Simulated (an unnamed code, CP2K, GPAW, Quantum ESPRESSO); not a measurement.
## YCoC₂ (P1, 4 atoms in the cell) computed with different codes at matched settings

Self-consistent single point, at a second geometry (lattice scaled by 0.98). First geometry:

```
YCoC2
1.0
    3.57476     0.00000     0.00000
    0.00000     2.23885     2.98196
    0.00000    -2.23885     2.98196
Y Co C
1 1 2
Direct
  0.00729   0.99534   0.99574
  0.49476   0.61852   0.60551
  0.49864   0.44946   0.15570
  0.49931   0.15667   0.46304
```

Shared settings, as the unnamed code writes them: kpoints.mp_grid.grid = 6 6 6; scf.occupations.method = fermi_dirac; scf.occupations.width = 0.136 eV. Potentials and cutoffs stand in the table.

| code | model | ΔF from the first geometry (meV/atom) | pressure (GPa) | largest force (eV/Å) | cutoff |
|---|---|---|---|---|---|
| Quantum ESPRESSO | LDA (PZ), GBRV 1.5 ultrasoft (LDA) pseudopotentials | -0.9 | 6.38 | 2.960 | 50 Ry |
| GPAW | LDA (Perdew-Wang 92), GPAW PAW datasets LDA (gpaw-data 1.0.1) | 0.2 | – | 2.911 | 950 eV |
| unnamed code | LDA (PW92), PAW files made with PBE | -1.4 | 6.29 | 2.859 | 420 eV |
| CP2K | LDA (Pade form), GPW, DZVP-MOLOPT-SR-GTH basis, GTH-PADE potentials (GTH_POTENTIALS) | -3.1 | 6.14 | 2.924 | grid 600 Ry |

Size of the force on each atom (eV/Å): Sizes of forces hide their directions.

| code | Y1 | Co2 | C3 | C4 |
|---|---|---|---|---|
| Quantum ESPRESSO | 0.296 | 1.109 | 2.960 | 2.290 |
| GPAW | 0.297 | 1.168 | 2.911 | 2.246 |
| unnamed code | 0.301 | 1.097 | 2.859 | 2.193 |
| CP2K | 0.294 | 1.189 | 2.924 | 2.270 |

A dash marks a value that a program does not give, or that is left out as unsure.

On the unnamed code's run: spin polarisation is off.

The spread over the programs that give each value: ΔF from the first geometry within 3.3 meV/atom; pressure within 0.24 GPa; largest force within 0.101 eV/Å.

CP2K uses small atom-centred bases, whose incompleteness enters pressures, forces and empty levels differently from a plane-wave cutoff. The unnamed code's pressure is given at a fixed set of plane waves, as the other plane-wave codes print theirs; with its correction for the finite basis it is 6.51 GPa (the shift of 0.22 GPa shows how far the cutoff is from converged). The pressure of GPAW is left out: its cutoff lies under the one at which its stress was checked. The same LDA comes in different parametrisations, which differ slightly. In the force vectors, CP2K (by 0.100) lies more than 0.08 eV/Å from the median of the plane-wave programs.

The starting cell comes from a database of computed structures (which also holds hypothetical and non-ambient phases and stackings), without a prior relaxation at this level. Its atoms were displaced at random from the sites of space group no. 38. For this run, on top of that: lattice scaled by 0.98.

Keys are those of the unnamed code.
